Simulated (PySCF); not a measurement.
Gas-phase reaction: Ge3H8 + 2 C3H6 (propylene) → 3 GeH4 + 2 C3H4 (allene)

Method: PySCF energies plus ideal-gas RRHO corrections (1 bar). † marks an energy on the PBE0/def2-TZVP geometry and frequencies; other levels use their own. MP2 freezes the core. 6-31G* has spherical d functions here. All species are closed-shell singlets. Ge: all electrons, no relativistic terms. MP2 isn't extrapolated to the basis-set limit.

| level | ΔH°(298 K), kJ |
|---|---|
| HF/6-31G* | 357 |
| HF/def2-TZVP† | 326 |
| MP2/def2-TZVPP† | … |
| PBE/def2-SVP | 365 |
| PBE0/def2-SVP† | … |
| r2SCAN/def2-TZVP† | … |
| LDA/def2-TZVP† | 413 |
| ωB97X-V/def2-TZVP† | … |

**Question.** Complete the blanks.

**Answer.** 
- MP2/def2-TZVPP†, ΔH°(298 K), kJ: 396
- PBE0/def2-SVP†, ΔH°(298 K), kJ: 393
- r2SCAN/def2-TZVP†, ΔH°(298 K), kJ: 366
- ωB97X-V/def2-TZVP†, ΔH°(298 K), kJ: 381
